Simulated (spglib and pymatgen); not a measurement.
An unreduced description of a crystal follows.

```
Fe2TeO6
1.0
    4.41477     0.00000    -8.94739
    0.00000    -4.41477     8.94739
    0.00000     0.00000    -8.94739
Fe O Te
4 12 2
Direct
  0.52348   0.82413   0.35620
  0.02348   0.32413   0.85620
  0.02348   0.32413   0.19074
  0.52348   0.82413   0.69074
  0.82670   0.12735   0.35511
  0.21415   0.51480   0.02347
  0.33281   0.01480   0.90481
  0.72026   0.62735   0.46155
  0.22026   0.52091   0.35511
  0.71415   0.63346   0.14213
  0.22026   0.52091   0.69183
  0.83281   0.13346   0.02347
  0.72026   0.62735   0.79827
  0.32670   0.02091   0.24867
  0.82670   0.12735   0.69183
  0.32670   0.02091   0.58539
  0.52348   0.82413   0.02347
  0.02348   0.32413   0.52347
```

Question: Find the space group, the conventional cell and the occupied Wyckoff positions.

Answer: Tetragonal, point group 4/mmm, Pearson symbol tP18; the primitive cell holds 18 atoms. Sites, in one of the equivalent choices of origin:

Space group P4₂/mnm (No. 136); a = b = 4.415 Å, c = 8.947 Å, α = β = γ = 90.00°

| atom | site | symmetry | x | y | z |
|---|---|---|---|---|---|
| Fe | 4e | 2.mm | 0.0000 | 0.0000 | 0.1673 |
| Te | 2b | m.mm | 0.0000 | 0.0000 | 0.5000 |
| O | 8j | ..m | 0.1968 | 0.1968 | 0.3316 |
| O | 4f | m.2m | 0.1907 | 0.1907 | 0.0000 |

Coordinates from mp-21437 of the Materials Project (computed, not measured). By spglib and pymatgen, symprec 0.01 Å.
